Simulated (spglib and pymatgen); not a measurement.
## PmSi3 in P6₃/mmc

```cif
data_Pm2Si6
_chemical_formula_sum 'Pm2 Si6'
_space_group_name_H-M_alt 'P63/mmc'
_space_group_IT_number 194
_space_group_name_Hall '-P 6c 2c'
_cell_length_a 6.12914
_cell_length_b 6.12914
_cell_length_c 4.65379
_cell_angle_alpha 90.000
_cell_angle_beta 90.000
_cell_angle_gamma 120.000
loop_
_atom_site_label
_atom_site_type_symbol
_atom_site_symmetry_multiplicity
_atom_site_Wyckoff_symbol
_atom_site_fract_x
_atom_site_fract_y
_atom_site_fract_z
_atom_site_occupancy
Pm1 Pm 2 d 0.66667 0.33333 0.25000 1
Si1 Si 6 h 0.13447 0.26894 0.25000 1
```

### Question
Describe the stacking of atomic layers parallel to (100) and the surface mesh of an ideal cut.

### Answer
Surface mesh 4.654 Å × 6.129 Å, angle 90.0°, area 28.52 Å². The stacking repeats (up to a lateral shift) every 5.308 Å. Layers (atoms within 0.1 Å grouped), per mesh:

```csv
layer,height (Å),atoms,gap to next (Å)
1,0.00,Pm,0.34
2,0.34,Si,0.71
3,1.06,Si2,1.43
4,2.48,Si2,0.71
5,3.20,Si,0.34
6,3.54,Pm,1.77
```

Coordinates from mp-865464 of the Materials Project (computed, not measured). By spglib and pymatgen, symprec 0.01 Å.
